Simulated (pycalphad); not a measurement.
Source of the numbers: pycalphad with the COST 507 light-alloy database (1999); pressure 1 atm. The database dates from 1999; later assessments differ in places, in temperatures and in the compounds included. Amounts are mole fractions of atoms. Diffusion is slow at the low end, where real alloys seldom reach equilibrium.

Task: Give the equilibrium state of Mo-78.6Ti (at.%) at 800 K.

Result: 
```
T = 800.00 K, P = 101325 Pa, N = 1 mol of atoms
G = -33628 J/mol, H = 18005 J/mol, S = 64.54 J/(mol K)  (SER reference)
chemical potentials (J/mol): Mo -38092, Ti -32413
phase             fraction      x(Mo)      x(Ti)
BCC_A2              0.8336     0.2560     0.7440
HCP_A3              0.1664     0.0036     0.9964
```

Task: Give the equilibrium state of Mo-78.6Ti (at.%) at 2150 K.

Result: liquid, fraction 0.992, with 78.7 Ti at.%; bcc, fraction 0.008, with 69.0 Ti at.%.

BCC_A2 is bcc; HCP_A3 is hcp.
